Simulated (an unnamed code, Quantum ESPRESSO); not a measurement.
# Band offsets of the CuCl/ZnS(110) superlattice, 5 + 5 layers, a = 5.326 Å, part 5 of 8

Wanted: the band alignment of the CuCl/ZnS(110) superlattice, 5 + 5 layers, a = 5.326 Å.

Quantum ESPRESSO 7.5; plane-wave DFT, LDA, GBRV ultrasoft pseudopotentials; cross-check by the unnamed code with PAW datasets.

So far. Step 3 (Ground state of bulk CuCl): The run needed 13 iterations to bring the estimated error under 1e-07 Ry. Step 6 (Planar and running averages of bulk CuCl): In a crystal the running mean should be flat; that of average.x keeps a ripple of 0.35 eV. The line-up therefore uses an exact Fourier window on the same potential.

## Step 8: Bands along a path of bulk ZnS

Contents of b.bands.in:

```
&control
  prefix = 'b.bands'
  outdir = './out'
  pseudo_dir = './pseudo'
  calculation = 'bands'
/
&system
  ibrav = 0
  nat = 4
  ntyp = 2
  ecutwfc = 40
  ecutrho = 200
  occupations = 'smearing'
  smearing = 'fd'
  degauss = 0.002
  nbnd = 34
/
&electrons
  conv_thr = 1e-07
  mixing_beta = 0.5
  electron_maxstep = 120
/
ATOMIC_SPECIES
  Zn  65.3800  zn_lda_v1.uspp.F.UPF
  S   32.0600  s_lda_v1.4.uspp.F.UPF
CELL_PARAMETERS angstrom
  5.32600000000000 0.00000000000000 0.00000000000000
  0.00000000000000 3.76605071659955 0.00000000000000
  0.00000000000000 0.00000000000000 3.76605071659955
ATOMIC_POSITIONS crystal
  Zn  0.000000000000 0.000000000000 0.000000000000
  S   0.250000000000 0.500000000000 0.000000000000
  Zn  0.500000000000 0.500000000000 0.500000000000
  S   0.750000000000 0.000000000000 0.500000000000
K_POINTS crystal_b
6
  0.0000000000 0.0000000000 0.0000000000 20
  1.0000000000 0.0000000000 0.0000000000 1
  0.0000000000 0.0000000000 0.0000000000 20
  0.5000000000 0.0000000000 0.5000000000 1
  0.0000000000 0.0000000000 0.0000000000 20
  0.0000000000 0.5000000000 0.5000000000 1
```

Started as:

```console
$ cp -r out/b.save out/b.bands.save
$ cp out/b.xml out/b.bands.xml
$ OMP_NUM_THREADS=1 mpirun -n 4 pw.x -nk 4 -in b.bands.in > b.bands.out
```

Log:

```text
[banner, memory and clock lines left out]
Program PWSCF v.7.5 starts

          URL

     Atomic positions and unit cell read from directory:
     ./out/b.bands.save/

     Found identity + ( -0.5000 -0.5000 -0.5000) symmetry
     This is a supercell, fractional translations are disabled
     Message from routine setup:
     using ibrav=0 with symmetry is DISCOURAGED, use correct ibrav instead

     G-vector sticks info

     bravais-lattice index     =            0
     lattice parameter (alat)  =      10.0647  a.u.
     unit-cell volume          =     509.7651 (a.u.)^3
     number of atoms/cell      =            4
     number of atomic types    =            2
     number of electrons       =        52.00
     number of Kohn-Sham states=           34
     kinetic-energy cutoff     =      40.0000  Ry
     charge density cutoff     =     200.0000  Ry
     Exchange-correlation=  SLA  PZ   NOGX NOGC
                           (   1   1   0   0   0   0   0)

     celldm(1)=  10.064681  celldm(2)=   0.000000  celldm(3)=   0.000000
     celldm(4)=   0.000000  celldm(5)=   0.000000  celldm(6)=   0.000000

     crystal axes: (cart. coord. in units of alat)
               a(1) = (   1.000000   0.000000   0.000000 )
               a(2) = (   0.000000   0.707107   0.000000 )
               a(3) = (   0.000000   0.000000   0.707107 )

     reciprocal axes: (cart. coord. in units 2 pi/alat)
               b(1) = (  1.000000  0.000000  0.000000 )
               b(2) = (  0.000000  1.414214  0.000000 )
               b(3) = (  0.000000  0.000000  1.414214 )

     PseudoPot. # 1 for Zn read from file:
     ./pseudo/zn_lda_v1.uspp.F.UPF
     Pseudo is Ultrasoft, Zval = 20.0
     Generated by new atomic code, or converted to UPF format
     Using radial grid of  943 points,  6 beta functions with:
                l(1) =   0
                l(2) =   0
                l(3) =   1
                l(4) =   1
                l(5) =   2
                l(6) =   2
     Q(r) pseudized with  8 coefficients,  rinner =    1.100   1.100   1.100
                                                       1.100   1.100

     PseudoPot. # 2 for S  read from file:
     ./pseudo/s_lda_v1.4.uspp.F.UPF
     Pseudo is Ultrasoft + core correction, Zval =  6.0
     Generated by new atomic code, or converted to UPF format
     Using radial grid of  907 points,  6 beta functions with:
                l(1) =   0
                l(2) =   0
                l(3) =   1
                l(4) =   1
                l(5) =   2
                l(6) =   2
     Q(r) pseudized with  8 coefficients,  rinner =    1.300   1.300   1.300
                                                       1.300   1.300

     atomic species   valence    mass     pseudopotential
     Zn               20.00    65.38000     Zn( 1.00)
     S                 6.00    32.06000     S ( 1.00)

      8 Sym. Ops. (no inversion) found

   Cartesian axes

     site n.     atom                  positions (alat units)
         1        Zn     tau(   1) = (   0.0000000   0.0000000   0.0000000  )
         2        S      tau(   2) = (   0.2500000   0.3535534   0.0000000  )
         3        Zn     tau(   3) = (   0.5000000   0.3535534   0.3535534  )
         4        S      tau(   4) = (   0.7500000   0.0000000   0.3535534  )

     number of k points=    63  Fermi-Dirac smearing, width (Ry)=  0.0020
                       cart. coord. in units 2pi/alat
        k(    1) = (   0.0000000   0.0000000   0.0000000), wk =   0.0317460
        k(    2) = (   0.0500000   0.0000000   0.0000000), wk =   0.0317460
        k(    3) = (   0.1000000   0.0000000   0.0000000), wk =   0.0317460
        k(    4) = (   0.1500000   0.0000000   0.0000000), wk =   0.0317460
        k(    5) = (   0.2000000   0.0000000   0.0000000), wk =   0.0317460
        k(    6) = (   0.2500000   0.0000000   0.0000000), wk =   0.0317460
        k(    7) = (   0.3000000   0.0000000   0.0000000), wk =   0.0317460
        k(    8) = (   0.3500000   0.0000000   0.0000000), wk =   0.0317460
        k(    9) = (   0.4000000   0.0000000   0.0000000), wk =   0.0317460
        k(   10) = (   0.4500000   0.0000000   0.0000000), wk =   0.0317460
        k(   11) = (   0.5000000   0.0000000   0.0000000), wk =   0.0317460
        k(   12) = (   0.5500000   0.0000000   0.0000000), wk =   0.0317460
        k(   13) = (   0.6000000   0.0000000   0.0000000), wk =   0.0317460
        k(   14) = (   0.6500000   0.0000000   0.0000000), wk =   0.0317460
        k(   15) = (   0.7000000   0.0000000   0.0000000), wk =   0.0317460
        k(   16) = (   0.7500000   0.0000000   0.0000000), wk =   0.0317460
        k(   17) = (   0.8000000   0.0000000   0.0000000), wk =   0.0317460
        k(   18) = (   0.8500000   0.0000000   0.0000000), wk =   0.0317460
        k(   19) = (   0.9000000   0.0000000   0.0000000), wk =   0.0317460
        k(   20) = (   0.9500000   0.0000000   0.0000000), wk =   0.0317460
        k(   21) = (   1.0000000   0.0000000   0.0000000), wk =   0.0317460
        k(   22) = (   0.0000000   0.0000000   0.0000000), wk =   0.0317460
        k(   23) = (   0.0250000   0.0000000   0.0353553), wk =   0.0317460
        k(   24) = (   0.0500000   0.0000000   0.0707107), wk =   0.0317460
        k(   25) = (   0.0750000   0.0000000   0.1060660), wk =   0.0317460
        k(   26) = (   0.1000000   0.0000000   0.1414214), wk =   0.0317460
        k(   27) = (   0.1250000   0.0000000   0.1767767), wk =   0.0317460
        k(   28) = (   0.1500000   0.0000000   0.2121320), wk =   0.0317460
        k(   29) = (   0.1750000   0.0000000   0.2474874), wk =   0.0317460
        k(   30) = (   0.2000000   0.0000000   0.2828427), wk =   0.0317460
        k(   31) = (   0.2250000   0.0000000   0.3181981), wk =   0.0317460
        k(   32) = (   0.2500000   0.0000000   0.3535534), wk =   0.0317460
        k(   33) = (   0.2750000   0.0000000   0.3889087), wk =   0.0317460
        k(   34) = (   0.3000000   0.0000000   0.4242641), wk =   0.0317460
        k(   35) = (   0.3250000   0.0000000   0.4596194), wk =   0.0317460
        k(   36) = (   0.3500000   0.0000000   0.4949747), wk =   0.0317460
        k(   37) = (   0.3750000   0.0000000   0.5303301), wk =   0.0317460
        k(   38) = (   0.4000000   0.0000000   0.5656854), wk =   0.0317460
        k(   39) = (   0.4250000   0.0000000   0.6010408), wk =   0.0317460
        k(   40) = (   0.4500000   0.0000000   0.6363961), wk =   0.0317460
        k(   41) = (   0.4750000   0.0000000   0.6717514), wk =   0.0317460
        k(   42) = (   0.5000000   0.0000000   0.7071068), wk =   0.0317460
        k(   43) = (   0.0000000   0.0000000   0.0000000), wk =   0.0317460
[...]
15.8682  15.8682

          k = 0.0000 0.0000 0.0000 (  2173 PWs)   bands (ev):

  -117.1631-117.1630 -71.7959 -71.7958 -71.7958 -71.7958 -71.7958 -71.7958
    -6.3495  -4.9599   0.3719   0.4369   0.4370   0.4370   0.8088   0.8088
     0.9751   0.9751   1.0595   1.2102   2.2546   4.6822   4.6822   7.0982
     7.0982   7.0982   9.1406  10.1869  10.9664  13.2779  13.2779  13.2779
    18.0967  18.7324

          k = 0.0000 0.0354 0.0354 (  2169 PWs)   bands (ev):

  -117.1631-117.1630 -71.7959 -71.7958 -71.7958 -71.7958 -71.7958 -71.7958
    -6.3424  -4.9597   0.3762   0.4358   0.4386   0.4387   0.8064   0.8093
     0.9743   0.9756   1.0582   1.2158   2.2535   4.6657   4.6678   7.0258
     7.0776   7.0777   9.2191  10.2281  11.0042  13.2407  13.3071  13.3071
    18.0119  18.6177

          k = 0.0000 0.0707 0.0707 (  2179 PWs)   bands (ev):

  -117.1631-117.1630 -71.7959 -71.7958 -71.7958 -71.7958 -71.7958 -71.7958
    -6.3213  -4.9592   0.3888   0.4324   0.4437   0.4437   0.7999   0.8111
     0.9718   0.9772   1.0546   1.2318   2.2505   4.6184   4.6266   6.8355
     7.0173   7.0174   9.4269  10.3494  11.1155  13.1339  13.3932  13.3932
    17.7880  18.3131

          k = 0.0000 0.1061 0.1061 (  2182 PWs)   bands (ev):

  -117.1631-117.1630 -71.7959 -71.7958 -71.7958 -71.7958 -71.7958 -71.7958
    -6.2865  -4.9585   0.4088   0.4269   0.4522   0.4522   0.7905   0.8142
     0.9678   0.9797   1.0483   1.2562   2.2454   4.5465   4.5637   6.5755
     6.9212   6.9213   9.7134  10.5443  11.2946  12.9707  13.5325  13.5326
    17.4742  17.8996

          k = 0.0000 0.1414 0.1414 (  2172 PWs)   bands (ev):

  -117.1631-117.1630 -71.7959 -71.7958 -71.7958 -71.7958 -71.7958 -71.7958
    -6.2384  -4.9575   0.4196   0.4348   0.4639   0.4639   0.7796   0.8192
     0.9624   0.9831   1.0392   1.2865   2.2388   4.4584   4.4866   6.2804
     6.7948   6.7949  10.0393  10.8033  11.5326  12.7672  13.7198  13.7198
    17.1041  17.4440

          k = 0.0000 0.1768 0.1768 (  2176 PWs)   bands (ev):

  -117.1631-117.1630 -71.7959 -71.7958 -71.7958 -71.7958 -71.7958 -71.7958
    -6.1776  -4.9565   0.4109   0.4645   0.4789   0.4789   0.7688   0.8264
     0.9560   0.9874   1.0270   1.3198   2.2309   4.3635   4.4037   5.9692
     6.6446   6.6446  10.3784  11.1148  11.8187  12.5385  13.9488  13.9488
    16.7002  16.9655

          k = 0.0000 0.2121 0.2121 (  2160 PWs)   bands (ev):

  -117.1631-117.1630 -71.7959 -71.7958 -71.7958 -71.7958 -71.7958 -71.7958
    -6.1052  -4.9555   0.4014   0.4953   0.4969   0.4969   0.7588   0.8366
     0.9490   0.9925   1.0114   1.3531   2.2224   4.2712   4.3233   5.6519
     6.4769   6.4770  10.7101  11.4653  12.1395  12.2976  14.2138  14.2138
    16.2806  16.3924

          k = 0.0000 0.2475 0.2475 (  2174 PWs)   bands (ev):

  -117.1631-117.1630 -71.7959 -71.7958 -71.7958 -71.7958 -71.7958 -71.7958
    -6.0222  -4.9545   0.3916   0.5177   0.5177   0.5238   0.7506   0.8505
     0.9419   0.9926   0.9981   1.3833   2.2142   4.1896   4.2527   5.3338
     6.2979   6.2980  11.0140  11.8362  12.0546  12.4775  14.5092  14.5092
    15.8463  15.8650

          k = 0.0000 0.2828 0.2828 (  2174 PWs)   bands (ev):

  -117.1631-117.1630 -71.7959 -71.7958 -71.7958 -71.7958 -71.7958 -71.7958
    -5.9300  -4.9538   0.3821   0.5412   0.5412   0.5469   0.7444   0.8683
     0.9354   0.9708   1.0042   1.4076   2.2073   4.1258   4.1978   5.0177
     6.1129   6.1130  11.2656  11.8196  12.1970  12.8045  14.8304  14.8304
    15.3596  15.4824

          k = 0.0000 0.3182 0.3182 (  2174 PWs)   bands (ev):

  -117.1631-117.1630 -71.7959 -71.7958 -71.7958 -71.7958 -71.7958 -71.7958
    -5.8302  -4.9533   0.3735   0.5618   0.5670   0.5670   0.7406   0.8891
     0.9303   0.9476   1.0107   1.4233   2.2026   4.0852   4.1632   4.7056
     5.9266   5.9267  11.4171  11.6244  12.4887  13.0673  14.9923  15.1737
    15.1737  15.1860

          k = 0.0000 0.3536 0.3536 (  2178 PWs)   bands (ev):

  -117.1631-117.1630 -71.7959 -71.7958 -71.7958 -71.7958 -71.7958 -71.7958
    -5.7249  -4.9531   0.3665   0.5670   0.5946   0.5946   0.7393   0.9037
     0.9279   0.9322   1.0172   1.4287   2.2010   4.0712   4.1513   4.3988
     5.7431   5.7432  11.3173  11.6091  12.6088  13.1753  14.8470  15.0669
    15.5359  15.5359

          k = 0.0000 0.3889 0.3889 (  2186 PWs)   bands (ev):

  -117.1631-117.1630 -71.7959 -71.7958 -71.7958 -71.7958 -71.7958 -71.7958
    -5.6162  -4.9533   0.3614   0.5618   0.6236   0.6236   0.7406   0.8891
     0.9294   0.9476   1.0238   1.4233   2.2026   4.0852   4.0986   4.1631
     5.5660   5.5661  11.1251  11.6178  12.4887  13.0673  14.9923  15.1860
    15.8575  15.9144

          k = 0.0000 0.4243 0.4243 (  2174 PWs)   bands (ev):

  -117.1631-117.1630 -71.7959 -71.7958 -71.7958 -71.7958 -71.7958 -71.7958
    -5.5068  -4.9538   0.3584   0.5469   0.6532   0.6532   0.7444   0.8684
     0.9364   0.9708   1.0303   1.4076   2.2073   3.8065   4.1258   4.1978
     5.3984   5.3985  10.9394  11.5696  12.1971  12.8045  15.3596  15.4824
    16.0579  16.3070

          k = 0.0000 0.4596 0.4596 (  2170 PWs)   bands (ev):

  -117.1631-117.1630 -71.7959 -71.7958 -71.7958 -71.7958 -71.7958 -71.7958
    -5.3994  -4.9545   0.3577   0.5238   0.6828   0.6828   0.7506   0.8505
     0.9505   0.9926   1.0364   1.3833   2.2142   3.5245   4.1896   4.2526
     5.2431   5.2432  10.7700  11.4808  11.8362  12.4775  15.8463  15.8651
    16.3348  16.7113

          k = 0.0000 0.4950 0.4950 (  2168 PWs)   bands (ev):

  -117.1631-117.1630 -71.7959 -71.7959 -71.7958 -71.7958 -71.7958 -71.7958
    -5.2970  -4.9555   0.3588   0.4953   0.7114   0.7114   0.7588   0.8366
     0.9734   1.0114   1.0420   1.3531   2.2224   3.2554   4.2712   4.3232
     5.1026   5.1027  10.6195  11.3729  11.4653  12.1395  16.2806  16.3924
    16.6580  17.1249

          k = 0.0000 0.5303 0.5303 (  2184 PWs)   bands (ev):

  -117.1631-117.1630 -71.7959 -71.7959 -71.7958 -71.7958 -71.7958 -71.7958
    -5.2030  -4.9565   0.3612   0.4645   0.7380   0.7380   0.7688   0.8264
     1.0063   1.0270   1.0471   1.3198   2.2309   3.0027   4.3635   4.4037
     4.9792   4.9793  10.4898  11.1149  11.2630  11.8187  16.7002  16.9655
    16.9996  17.5437

          k = 0.0000 0.5657 0.5657 (  2176 PWs)   bands (ev):

  -117.1631-117.1630 -71.7959 -71.7959 -71.7958 -71.7958 -71.7958 -71.7958
    -5.1205  -4.9575   0.3643   0.4348   0.7617   0.7617   0.7796   0.8192
     1.0392   1.0493   1.0514   1.2865   2.2388   2.7713   4.4584   4.4865
     4.8751   4.8751  10.3821  10.8033  11.1626  11.5326  17.1041  17.3343
    17.5426  17.9616

          k = 0.0000 0.6010 0.6010 (  2182 PWs)   bands (ev):

  -117.1631-117.1630 -71.7959 -71.7959 -71.7958 -71.7958 -71.7958 -71.7958
    -5.0525  -4.9585   0.3673   0.4089   0.7815   0.7815   0.7905   0.8142
     1.0483   1.0548   1.1000   1.2562   2.2455   2.5684   4.5465   4.5636
     4.7919   4.7920  10.2972  10.5443  11.0792  11.2946  17.4742  17.6367
    18.0990  18.3668

          k = 0.0000 0.6364 0.6364 (  2194 PWs)   bands (ev):

  -117.1631-117.1630 -71.7959 -71.7959 -71.7958 -71.7958 -71.7958 -71.7958
    -5.0018  -4.9592   0.3698   0.3889   0.7964   0.7964   0.7999   0.8111
     1.0546   1.0574   1.1521   1.2317   2.2505   2.4043   4.6184   4.6265
     4.7314   4.7314  10.2361  10.3494  11.0172  11.1155  17.7880  17.8807
    18.5986  18.7351

          k = 0.0000 0.6718 0.6718 (  2204 PWs)   bands (ev):

  -117.1631-117.1630 -71.7959 -71.7959 -71.7958 -71.7958 -71.7958 -71.7958
    -4.9705  -4.9597   0.3714   0.3763   0.8056   0.8056   0.8064   0.8093
     1.0582   1.0589   1.1938   1.2158   2.2536   2.2941   4.6657   4.6678
     4.6945   4.6946  10.1992  10.2281  10.9792  11.0042  18.0119  18.0408
    18.9772  19.0163

          k = 0.0000 0.7071 0.7071 (  2212 PWs)   bands (ev):

  -117.1631-117.1630 -71.7959 -71.7959 -71.7958 -71.7958 -71.7958 -71.7958
    -4.9599  -4.9599   0.3720   0.3720   0.8087   0.8088   0.8088   0.8088
     1.0594   1.0595   1.2102   1.2102   2.2546   2.2546   4.6822   4.6822
     4.6822   4.6822  10.1869  10.1869  10.9664  10.9664  18.0967  18.0967
    19.1275  19.1275

     XML data file, pseudopotentials, collected wavefunctions

```

Read from the output:

| Quantity | Value |
| --- | --- |
| valence top, on the run's zero | 7.098 eV |
| conduction bottom, on the run's zero | 9.141 eV |
| gap by band count | 2.042 eV |

Band numbers count within the set of bands kept for display; the cell holds two formula units, so the X point along 001 folds onto the zone centre. Electronic bands along the path, in eV, zero at the Fermi level, which the smearing puts inside the gap; v1 is the highest filled band, c1 the lowest empty one:

| point | v4 | v3 | v2 | v1 | c1 | c2 | c3 | c4 |
| --- | --- | --- | --- | --- | --- | --- | --- | --- |
| L | -1.61 | -1.61 | -1.61 | -1.61 | 2.50 | 2.50 | 6.07 | 6.07 |
| halfway | -3.27 | -2.40 | -1.18 | -1.18 | 2.72 | 3.46 | 5.24 | 6.17 |
| Γ | -3.08 | -0.66 | -0.66 | -0.66 | 1.38 | 2.43 | 3.21 | 5.52 |
| halfway | -3.61 | -3.36 | -2.02 | -2.02 | 3.56 | 3.85 | 4.85 | 5.42 |
| X | -3.08 | -3.08 | -3.08 | -3.08 | 2.43 | 2.43 | 3.21 | 3.21 |

## Step 9: Electrostatic potential of bulk ZnS

Contents of b.pot.in:

```
&inputpp
  prefix = 'b'
  outdir = './out'
  filplot = 'b.pot.dat'
  plot_num = 11
/
```

Started as:

```console
$ OMP_NUM_THREADS=1 mpirun -n 4 pp.x -in b.pot.in > b.pot.out
```

## Step 10: Planar and running averages of bulk ZnS

Contents of b.avg.in:

```
1
b.pot.dat
1.0
40
3
7.1168044258
```

Started as:

```console
$ OMP_NUM_THREADS=1 average.x < b.avg.in > b.avg.out
```

This step gave:

- average.x's running mean over the crystal, on the run's own zero: 3.662 eV
- mean potential by an exact Fourier window over the crystal, on the run's own zero: 3.662 eV

In a crystal the running mean should be flat; that of average.x keeps a ripple of 0.25 eV. The line-up therefore uses an exact Fourier window on the same potential.

(Continued in part 6 of 8.)

[Logs are printed without paths, hosts, clocks, repeated set-up lines and the standing remarks that a program may print on its own settings, such as how far it seeks lower states.]

[Hosts, paths, dates, database ids (printed as entryN), source tags and the programs' standing remarks are cut or masked in the printed files.]

[Maps of the electrostatic potential energy from the unnamed code leave out the sawtooth potential of an applied field or a dipole correction, so their vacuum need not be flat; planar profiles and work functions include it.]
